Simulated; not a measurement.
Cost against accuracy: kpoints.mp_grid.grid for Cs2S (P6_3/mmc, 6 atoms in the cell)

```
Cs2S
1.0
    5.82496     0.00000     0.00000
   -2.91248     5.04456     0.00000
    0.00000     0.00000     8.19225
Cs S
4 2
Direct
  0.00000   0.00000   0.50000
  0.00000   0.00000   0.00000
  0.66667   0.33333   0.25000
  0.33333   0.66667   0.75000
  0.33333   0.66667   0.25000
  0.66667   0.33333   0.75000
```

Method: PBE0, default PAW files made with PBE (plane waves).

Base settings: basis.ecutwfc = 420 eV; kpoints.mp_grid.grid = 4 4 2; hamiltonian.xc = pbe0; hamiltonian.pseudopotentials = {kind: paw} (the program's default PAW files); scf.occupations.method = fermi_dirac; scf.occupations.width = 0.01 eV.

Misses are taken against the tightest run, 5 5 3, which need not be fully converged itself. The energy is the free energy per atom.

Core times come from one kind of shared machine and are given to one figure; runs under 30 s give none.

The starting cell comes from a database of computed structures (which also holds hypothetical and non-ambient phases and stackings), without a prior relaxation at this level. Its lattice was rescaled by a random factor within 2.5 % of one.

```csv
kpoints.mp_grid.grid,energy less reference (meV/atom),core time / reference (rough)
2 2 2,4.11,0.2
3 3 2,1.21,0.2
4 4 2,1.01,0.4
4 4 3,0.02,0.7
5 5 3,0.00,1
```

Coarsest setting among those run that, with all tighter ones, holds the energy within 2 meV/atom of the reference: 3 3 2, off by 1.2 meV/atom; it needs about 0.2 of the reference's time.

Coarsest setting among those run that, with all tighter ones, holds the energy within 0.5 meV/atom of the reference: 4 4 3, off by 0.02 meV/atom; its saving against the reference is no more than about a factor of 2 in time.

The step from 2 2 2 to 4 4 3: it takes the miss in the energy from 4.1 to 0.02 meV/atom, for roughly 4 times the time.

Keys are those of the program.
